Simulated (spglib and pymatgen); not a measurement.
Hf2Ni2Sn structure problem

A powder of Hf₂Ni₂Sn is tetragonal.

Simulated powder pattern, Cu Kα, λ = 1.54184 Å (kinematic, ideal powder, no thermal factors, no anomalous dispersion; the 18 strongest lines at most, above 1 %, up to 2θ = 90°):

```json
[
 {"2θ (°)": "28.26", "I/Imax (%)": "27"},
 {"2θ (°)": "31.91", "I/Imax (%)": "13"},
 {"2θ (°)": "35.97", "I/Imax (%)": "11"},
 {"2θ (°)": "36.75", "I/Imax (%)": "40"},
 {"2θ (°)": "38.98", "I/Imax (%)": "100"},
 {"2θ (°)": "40.39", "I/Imax (%)": "46"},
 {"2θ (°)": "53.50", "I/Imax (%)": "12"},
 {"2θ (°)": "54.11", "I/Imax (%)": "14"},
 {"2θ (°)": "55.18", "I/Imax (%)": "6.8"},
 {"2θ (°)": "58.44", "I/Imax (%)": "5.1"},
 {"2θ (°)": "60.57", "I/Imax (%)": "16"},
 {"2θ (°)": "62.12", "I/Imax (%)": "17"},
 {"2θ (°)": "62.16", "I/Imax (%)": "6.7"},
 {"2θ (°)": "69.64", "I/Imax (%)": "18"},
 {"2θ (°)": "73.92", "I/Imax (%)": "8.5"},
 {"2θ (°)": "78.15", "I/Imax (%)": "13"},
 {"2θ (°)": "79.57", "I/Imax (%)": "7.4"},
 {"2θ (°)": "81.84", "I/Imax (%)": "5.3"}
]
```

### Question
Index the lines and give the lattice centring and cell parameters.

### Answer
Centring P, a = b = 7.0621 Å, c = 3.3898 Å, α = β = γ = 90.00°. Lines: 28.26° (210), 31.91° (111), 35.97° (220), 36.75° (201), 38.98° (211), 40.39° (310), 53.50° (410), 54.11° (002), 55.18° (330), 58.44° (420), 60.57° (411), 62.12° (331), 62.16° (212), 69.64° (312), 73.92° (511), 78.15° (521), 79.57° (412), 81.84° (600). The structure behind the pattern has space group P4/mbm (No. 127); the lines alone need not fix it.

The structure is the DFT-relaxed one (GGA, GGA+U or r2SCAN) of Materials Project entry mp-646507. Worked out with spglib and pymatgen to 0.01 Å.
